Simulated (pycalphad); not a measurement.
All values are pycalphad results on the COST 507 light-alloy database (1999) (1 atm), not direct measurements. The data set is of 1999 and partly superseded. Not assessed as a whole: an extrapolation from subsystems, which can miss ternary compounds. Kinetics are ignored, which matters at the lower temperatures.

Problem. How does the equilibrium phase assembly of Al-0.35Cu-1Zn (at.%) change on cooling from 827 °C to 77 °C?

Solution. 
```csv
T (°C),phases above,phases below
654.2,LIQUID,FCC_A1 + LIQUID
630.1,FCC_A1 + LIQUID,FCC_A1
342.2,FCC_A1,ALCU_THETA + FCC_A1
```
Changes were sought between steps of 25 K, so a narrower field can be missed.

Database names, with the compositions (at.%) that they take in these runs: ALCU_THETA: Al 67 Cu 33. FCC_A1 is fcc.
